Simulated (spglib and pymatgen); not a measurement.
Space group P4/nmm, origin choice 1 (No. 129); a = b = 4.1264 Å, c = 9.9305 Å, α = β = γ = 90.00°

```csv
atom,site,symmetry,x,y,z
Er,2c,4mm,0.5000,0.0000,0.2532
Si,2b,-4m2,0.5000,0.5000,0.5000
Si,2c,4mm,0.0000,0.5000,0.1358
Pt,2a,-4m2,0.0000,0.0000,0.0000
Pt,2c,4mm,0.0000,0.5000,0.3738
```

Do the factor-group analysis of the Γ-point phonons.

Point group 4/mmm, 10 atoms in the primitive cell, 30 modes. Γ = 3A1g + 2B1g + 5Eg + 5A2u + 5Eu. Acoustic: A2u + Eu. IR active: 4A2u + 4Eu. Raman active: 3A1g + 2B1g + 5Eg. Silent: none. (Labels as in phonopy's character tables, standard setting.)

Coordinates from mp-1079518 of the Materials Project (computed, not measured). Worked out with spglib and pymatgen to 0.01 Å.
